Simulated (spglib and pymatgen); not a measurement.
A powder of La(Ni₂Sn)₂ is tetragonal.

Simulated powder pattern, Cu Kα, λ = 1.54184 Å (kinematic, ideal powder, no thermal factors, no anomalous dispersion; the 18 strongest lines at most, above 1 %, up to 2θ = 90°):

```tsv
2θ (°)	I/Imax (%)
27.75	26
28.04	15
32.27	35
32.59	13
36.57	92
43.00	100
46.76	9.7
49.79	9.5
52.68	11
54.98	8.5
55.25	13
59.97	8.6
60.33	12
65.64	7.7
68.28	9.1
73.07	8.2
75.00	25
89.77	12
```

**Question.** Assign Miller indices and find the cell.

**Answer.** Centring I, a = b = 7.7702 Å, c = 7.9264 Å, α = β = γ = 90.00°. Lines: 27.75° (112), 28.04° (211), 32.27° (202), 32.59° (220), 36.57° (310), 43.00° (213), 46.76° (400), 49.79° (330), 52.68° (420), 54.98° (323), 55.25° (332), 59.97° (314), 60.33° (413), 65.64° (512), 68.28° (440), 73.07° (600), 75.00° (523), 89.77° (406). The structure behind the pattern has space group I4/mcm (No. 140); the lines alone need not fix it.

Coordinates from mp-1104302 of the Materials Project (computed, not measured). (spglib and pymatgen; tolerance 0.01 Å.)
